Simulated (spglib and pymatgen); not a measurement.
Space group P-6m2 (No. 187); a = b = 4.085 Å, c = 4.033 Å, α = β = 90.00°, γ = 120.00°

```tsv
atom	site	symmetry	x	y	z
Gd	1e	-6m2	0.6667	0.3333	0.0000
Si	1d	-6m2	0.3333	0.6667	0.5000
Cu	1b	-6m2	0.0000	0.0000	0.5000
```

Question: Compute the powder pattern for Cu Kα radiation (λ = 1.54184 Å).

Answer: Simulated powder pattern, Cu Kα, λ = 1.54184 Å (kinematic, ideal powder, no thermal factors, no anomalous dispersion; the 30 strongest lines at most, above 1 %, up to 2θ = 90°):

| 2θ (°) | d (Å) | I/Imax (%) | hkl |
|---|---|---|---|
| 22.04 | 4.033 | 3.2 | (0001) |
| 25.18 | 3.537 | 30 | (1 0 -1 0) |
| 33.70 | 2.659 | 100 | (1 0 -1 1) |
| 44.35 | 2.042 | 35 | (1 1 -2 0) |
| 44.95 | 2.017 | 11 | (0002) |
| 50.06 | 1.822 | 2.7 | (1 1 -2 1) |
| 51.68 | 1.769 | 4.4 | (2 0 -2 0) |
| 52.21 | 1.752 | 8.6 | (1 0 -1 2) |
| 56.84 | 1.620 | 22 | (2 0 -2 1) |
| 64.99 | 1.435 | 21 | (1 1 -2 2) |
| 70.42 | 1.337 | 3.5 | (2 1 -3 0) |
| 70.87 | 1.330 | 3.5 | (2 0 -2 2) |
| 74.81 | 1.269 | 19 | (2 1 -3 1) |
| 75.68 | 1.257 | 9.3 | (1 0 -1 3) |
| 81.66 | 1.179 | 5.6 | (3 0 -3 0) |
| 87.55 | 1.114 | 4.2 | (2 1 -3 2) |

Structure: Materials Project mp-1224712, relaxed with DFT. By spglib and pymatgen, symprec 0.01 Å.
